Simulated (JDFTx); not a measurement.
An input for a modified build of JDFTx (BeRh(100), nonlinear PCM (GLSSA13), water, 1 M KF; bohr, hartree) and the course of its log:

```
lattice \
  5.2305540431 0.0000000000 0.0000000000 \
  0.0000000000 5.2305540431 0.0000000000 \
  0.0000000000 0.0000000000 45.9203448284
coords-type Lattice
ion Be 0.0000000000 0.0000000000 -0.1139049380 0
ion Be 0.0000000000 0.0000000000 0.0000000000 0
ion Be 0.0000000000 0.0000000000 0.1139049380 0
ion Rh 0.5000000000 0.5000000000 -0.1692976782 0
ion Rh 0.5000000000 0.5000000000 -0.0569524690 0
ion Rh 0.5000000000 0.5000000000 0.0569524690 0
ion Rh 0.5000000000 0.5000000000 0.1692976782 0
ion-species pseudo/be_pbe_v1.4.upf
ion-species pseudo/rh_pbe_v1.4.upf
elec-cutoff 20 100
elec-ex-corr gga-PBE
coulomb-interaction Slab 001
coulomb-truncation-embed 0 0 0
kpoint-folding 8 8 1
elec-smearing Fermi 0.01
elec-n-bands 49
electronic-scf nIterations 100 energyDiffThreshold 1e-08
fluid NonlinearPCM
pcm-variant GLSSA13
fluid-solvent H2O
fluid-cation K+ 1
fluid-anion F- 1
wavefunction read vac.wfns
elec-initial-eigenvals vac.eigenvals
dump-name f2.$VAR
dump End State Ecomponents EigStats BandEigs Forces ElecDensity IonicPositions Fillings Kpoints Dtot FluidDebug BoundCharge FluidDensity
```

```
[one cycle in 5 is shown, and the last three; fluid-solver lines are left out]
	FillingsUpdate:  mu: -0.155481282  nElectrons: 72.000000
SCF: Cycle:  0   F: -368.733370106312691   dF: -1.875e-07   |Residual|: 1.801e-03   |deigs|: 2.356e-04
	FillingsUpdate:  mu: -0.154654707  nElectrons: 72.000000
SCF: Cycle:  5   F: -368.733404121570118   dF: -6.056e-07   |Residual|: 7.666e-05   |deigs|: 1.382e-04
	FillingsUpdate:  mu: -0.154592139  nElectrons: 72.000000
SCF: Cycle: 10   F: -368.733404149079831   dF: -5.565e-08   |Residual|: 3.040e-05   |deigs|: 2.982e-05
	FillingsUpdate:  mu: -0.154591213  nElectrons: 72.000000
SCF: Cycle: 15   F: -368.733404146114992   dF: -2.282e-09   |Residual|: 2.113e-05   |deigs|: 3.045e-05
	FillingsUpdate:  mu: -0.154598262  nElectrons: 72.000000
SCF: Cycle: 20   F: -368.733404096697086   dF: +5.451e-08   |Residual|: 5.391e-05   |deigs|: 4.227e-05
	FillingsUpdate:  mu: -0.154577248  nElectrons: 72.000000
SCF: Cycle: 25   F: -368.733404147602073   dF: -8.007e-08   |Residual|: 1.869e-05   |deigs|: 2.230e-05
	FillingsUpdate:  mu: -0.154582071  nElectrons: 72.000000
SCF: Cycle: 30   F: -368.733404150222270   dF: -2.755e-09   |Residual|: 1.037e-05   |deigs|: 6.280e-06
	FillingsUpdate:  mu: -0.154600336  nElectrons: 72.000000
SCF: Cycle: 35   F: -368.733404083354571   dF: +6.736e-08   |Residual|: 4.667e-05   |deigs|: 2.545e-05
	FillingsUpdate:  mu: -0.154608552  nElectrons: 72.000000
SCF: Cycle: 40   F: -368.733404090221029   dF: +5.809e-08   |Residual|: 3.744e-05   |deigs|: 3.406e-05
	FillingsUpdate:  mu: -0.154572418  nElectrons: 72.000000
SCF: Cycle: 45   F: -368.733404143859900   dF: +9.280e-09   |Residual|: 3.729e-05   |deigs|: 1.820e-05
	FillingsUpdate:  mu: -0.154581354  nElectrons: 72.000000
SCF: Cycle: 50   F: -368.733404151381251   dF: -4.740e-09   |Residual|: 7.333e-06   |deigs|: 6.895e-06
	FillingsUpdate:  mu: -0.154600871  nElectrons: 72.000000
SCF: Cycle: 55   F: -368.733404110746562   dF: +3.997e-08   |Residual|: 3.389e-05   |deigs|: 2.506e-05
	FillingsUpdate:  mu: -0.154576067  nElectrons: 72.000000
SCF: Cycle: 60   F: -368.733404148788509   dF: -4.084e-08   |Residual|: 1.313e-05   |deigs|: 2.630e-05
	FillingsUpdate:  mu: -0.154601487  nElectrons: 72.000000
SCF: Cycle: 65   F: -368.733404126990933   dF: +2.218e-08   |Residual|: 2.414e-05   |deigs|: 2.615e-05
	FillingsUpdate:  mu: -0.154576955  nElectrons: 72.000000
SCF: Cycle: 70   F: -368.733404149948626   dF: -4.275e-08   |Residual|: 1.111e-05   |deigs|: 2.843e-05
	FillingsUpdate:  mu: -0.154603270  nElectrons: 72.000000
SCF: Cycle: 75   F: -368.733404097194068   dF: +5.279e-08   |Residual|: 3.875e-05   |deigs|: 2.756e-05
	FillingsUpdate:  mu: -0.154575876  nElectrons: 72.000000
SCF: Cycle: 80   F: -368.733404147222757   dF: -4.707e-08   |Residual|: 1.476e-05   |deigs|: 2.640e-05
	FillingsUpdate:  mu: -0.154577294  nElectrons: 72.000000
SCF: Cycle: 85   F: -368.733404150843398   dF: -5.890e-08   |Residual|: 9.969e-06   |deigs|: 3.216e-05
	FillingsUpdate:  mu: -0.154577186  nElectrons: 72.000000
SCF: Cycle: 90   F: -368.733404116399186   dF: +3.287e-08   |Residual|: 3.530e-05   |deigs|: 3.931e-06
	FillingsUpdate:  mu: -0.154575748  nElectrons: 72.000000
SCF: Cycle: 95   F: -368.733404151567072   dF: -1.251e-08   |Residual|: 6.376e-06   |deigs|: 2.386e-05
	FillingsUpdate:  mu: -0.154575397  nElectrons: 72.000000
SCF: Cycle: 97   F: -368.733404149888599   dF: -2.858e-08   |Residual|: 1.036e-05   |deigs|: 2.385e-05
	FillingsUpdate:  mu: -0.154602454  nElectrons: 72.000000
SCF: Cycle: 98   F: -368.733404117842895   dF: +3.205e-08   |Residual|: 2.933e-05   |deigs|: 2.791e-05
	FillingsUpdate:  mu: -0.154576778  nElectrons: 72.000000
SCF: Cycle: 99   F: -368.733404150198510   dF: -3.236e-08   |Residual|: 1.049e-05   |deigs|: 2.655e-05
SCF: None of the convergence criteria satisfied after 100 iterations.
IonicMinimize: Iter:   0  F: -368.733404150198510  |grad|_K:  0.000e+00
IonicMinimize: Converged (|grad|_K<1.000000e-04).
```

This run gave no converged result. The loop ran out of cycles short of its threshold. It has stalled and not diverged: the last ten energies span 4e-08 Ha, so the total is near its end, but levels, forces and charges aren't shown converged.
